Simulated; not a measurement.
Input file for the program: R-B3LYP-D3(BJ)/def2-TZVP on GeH4Se2 (SMILES [GeH3][Se][SeH]).

Input for the program:
```yaml
crystal:
  periodic: [false, false, false]
  atoms:
    - {symbol: Ge, position_ang: [-1.08964889, -0.27695865, -0.27636268]}
    - {symbol: Se, position_ang: [0.93622002, 0.48927616, -1.19278916]}
    - {symbol: Se, position_ang: [1.99914700, 1.18028436, 0.74192017]}
    - {symbol: H, position_ang: [-1.90555431, -0.85698338, -1.39023589]}
    - {symbol: H, position_ang: [-0.83405504, -1.32980710, 0.76491351]}
    - {symbol: H, position_ang: [-1.84911394, 0.84244189, 0.37523997]}
    - {symbol: H, position_ang: [2.74300516, -0.04825331, 0.97731410]}
basis:
  gaussian:
    orbitals: def2-TZVP
hamiltonian:
  xc: b3lyp
  dispersion: d3bj
relax: {f_tol: 0.003, max_steps: 120}
scf: {lower_state_search: off}
```

**Question.** What total energy does the run end on?

**Answer.** -6882.6792 hartree.

**Question.** How many basis functions does it have, and what does it roughly cost on one machine?

**Answer.** 168 functions; roughly 60 core-seconds.
